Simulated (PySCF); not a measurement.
Gas-phase reaction: 2 C3H6 (propylene) + 3 O = 3 C2H4O (ethylene oxide)

Computed with PySCF (xtb for GFN2) and rigid-rotor harmonic-oscillator thermochemistry at 1 bar. Table values come from the NASA 1993 polynomials. † marks an energy on the PBE0/def2-TZVP geometry and frequencies; other levels use their own. MP2 freezes the core. Open shells (unrestricted): O (multiplicity 3, electronic degeneracy 9); the rest are closed-shell singlets. GFN2 has no spin-polarisation term. Spin-orbit splitting is ignored; it lowers the true energy and changes the entropy of O. B3LYP is the form with VWN-RPA correlation. MP2 isn't extrapolated to the basis-set limit; its ΔH°(298 K) is -905.2 kJ in def2-SVP and -998.9 kJ in def2-TZVPP. The harmonic model lacks anharmonicity and excited electronic states, which grow with temperature; levels with a mode under 35 cm⁻¹ are left out. Internal rotation in C3H6 (propylene) is treated as a harmonic vibration of one conformer, which makes the entropy rough. The table's entry may be an old estimate for C2H4O (ethylene oxide) (not checked at source).

ΔH° and ΔS° at 298 K: table -945 kJ, -288 J/K; B3LYP/def2-TZVP† -914 kJ, -288 J/K; GFN2-xTB -2219 kJ, -292 J/K; MP2/def2-SVP† -905 kJ, -288 J/K; MP2/def2-TZVPP† -999 kJ, -288 J/K; r2SCAN/def2-TZVP† -967 kJ, -288 J/K.

### Question
With the heat capacities included, give log10 K at 500, 800, 1000, 1800, 2000 K for each.

### Answer
```json
[
 {"T (K)": "500", "table": "83.4", "B3LYP/def2-TZVP†": "80.2", "GFN2-xTB": "216.3", "MP2/def2-SVP†": "79.3", "MP2/def2-TZVPP†": "89.1", "r2SCAN/def2-TZVP†": "85.7"},
 {"T (K)": "800", "table": "46.0", "B3LYP/def2-TZVP†": "43.9", "GFN2-xTB": "128.9", "MP2/def2-SVP†": "43.4", "MP2/def2-TZVPP†": "49.5", "r2SCAN/def2-TZVP†": "47.4"},
 {"T (K)": "1000", "table": "33.4", "B3LYP/def2-TZVP†": "31.8", "GFN2-xTB": "99.7", "MP2/def2-SVP†": "31.3", "MP2/def2-TZVPP†": "36.2", "r2SCAN/def2-TZVP†": "34.5"},
 {"T (K)": "1800", "table": "11.1", "B3LYP/def2-TZVP†": "10.1", "GFN2-xTB": "47.7", "MP2/def2-SVP†": "9.8", "MP2/def2-TZVPP†": "12.6", "r2SCAN/def2-TZVP†": "11.6"},
 {"T (K)": "2000", "table": "8.3", "B3LYP/def2-TZVP†": "7.4", "GFN2-xTB": "41.2", "MP2/def2-SVP†": "7.1", "MP2/def2-TZVPP†": "9.6", "r2SCAN/def2-TZVP†": "8.7"}
]
```
Ten kJ in ΔG° is worth 1.04 decades in K at 500 K and 0.26 at 2000 K. Holding ΔH° and ΔS° at their 298 K values would give 9.6 (table), 8.8 (B3LYP/def2-TZVP†), 42.7 (GFN2-xTB) at 2000 K.
